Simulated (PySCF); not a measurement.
Gas-phase reaction: 2 SiH2 + SiO2 ⇌ 2 H2SiO + Si

Method: PySCF energies (xtb for GFN2) plus ideal-gas RRHO corrections (1 bar). † marks an energy on the PBE0/def2-TZVP geometry and frequencies; other levels use their own. CCSD(T) freezes the core. 6-31G* has spherical d functions here. Open shells (unrestricted): Si (multiplicity 3, electronic degeneracy 9); the rest are closed-shell singlets. GFN2 has no spin-polarisation term. Spin-orbit splitting is ignored; it lowers the true energy and changes the entropy of Si. B3LYP is the form with VWN-RPA correlation. H2SiO: computed as isolated molecules; such fragments, hydroxides, amides, oligomers or adducts are transient or little studied in the gas. CCSD(T) isn't extrapolated to the basis-set limit; its ΔH°(298 K) is -15.2 kJ in def2-SVP and -10.1 kJ in def2-TZVPP. The harmonic model lacks anharmonicity and excited electronic states, which grow with temperature; levels with a mode under 35 cm⁻¹ are left out. Warning, large T1 diagnostic: H2SiO, SiO2 (CCSD(T)/def2-SVP†, CCSD(T)/def2-TZVPP†).

ΔH° and ΔS° at 298 K: B3LYP/6-31G* -17 kJ, -9 J/K; BLYP/def2-TZVP† 7 kJ, -8 J/K; CCSD(T)/def2-SVP† -15 kJ, -8 J/K; CCSD(T)/def2-TZVPP† -10 kJ, -8 J/K; GFN2-xTB 7 kJ, -3 J/K; HF/6-31G* -94 kJ, -7 J/K.

### Question
With the heat capacities included, give log10 K (1 bar) at 500, 600, 1000, 1600, 2000 K from B3LYP/6-31G*, BLYP/def2-TZVP†, CCSD(T)/def2-SVP†, CCSD(T)/def2-TZVPP†, GFN2-xTB, HF/6-31G*.

### Answer
```json
[
 {"T (K)": "500", "B3LYP/6-31G*": "1.3", "BLYP/def2-TZVP†": "-1.2", "CCSD(T)/def2-SVP†": "1.2", "CCSD(T)/def2-TZVPP†": "0.6", "GFN2-xTB": "-0.9", "HF/6-31G*": "9.4"},
 {"T (K)": "600", "B3LYP/6-31G*": "1.0", "BLYP/def2-TZVP†": "-1.1", "CCSD(T)/def2-SVP†": "0.9", "CCSD(T)/def2-TZVPP†": "0.4", "GFN2-xTB": "-0.8", "HF/6-31G*": "7.7"},
 {"T (K)": "1000", "B3LYP/6-31G*": "0.3", "BLYP/def2-TZVP†": "-0.8", "CCSD(T)/def2-SVP†": "0.3", "CCSD(T)/def2-TZVPP†": "0.1", "GFN2-xTB": "-0.5", "HF/6-31G*": "4.4"},
 {"T (K)": "1600", "B3LYP/6-31G*": "0.0", "BLYP/def2-TZVP†": "-0.7", "CCSD(T)/def2-SVP†": "0.1", "CCSD(T)/def2-TZVPP†": "-0.1", "GFN2-xTB": "-0.3", "HF/6-31G*": "2.6"},
 {"T (K)": "2000", "B3LYP/6-31G*": "-0.1", "BLYP/def2-TZVP†": "-0.6", "CCSD(T)/def2-SVP†": "0.0", "CCSD(T)/def2-TZVPP†": "-0.1", "GFN2-xTB": "-0.2", "HF/6-31G*": "2.0"}
]
```
